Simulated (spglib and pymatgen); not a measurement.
## LiMg in P4/mmm

Space group P4/mmm (No. 123); a = 3.378 Å, b = 3.378 Å, c = 3.553 Å, α = 90.00°, β = 90.00°, γ = 90.00°

```csv
atom,site,symmetry,x,y,z
Li,1a,4/mmm,0.0000,0.0000,0.0000
Mg,1d,4/mmm,0.5000,0.5000,0.5000
```

The cell is strained by -3 % along [100]; perpendicular directions and fractional coordinates are kept.

Task: What space group results, and how do the sites split?

Result: Orthorhombic, point group mmm (order 8, from 16), Pearson symbol oP2. Geometry alone; nothing is said of energy. Sites in one of the equivalent settings:

Space group Pmmm (No. 47); a = 3.277 Å, b = 3.378 Å, c = 3.553 Å, α = 90.00°, β = 90.00°, γ = 90.00°

| atom | site | symmetry | x | y | z |
|---|---|---|---|---|---|
| Li | 1a | mmm | 0.0000 | 0.0000 | 0.0000 |
| Mg | 1h | mmm | 0.5000 | 0.5000 | 0.5000 |

Coordinates from mp-1094673 of the Materials Project (computed, not measured). Worked out with spglib and pymatgen to 0.01 Å.
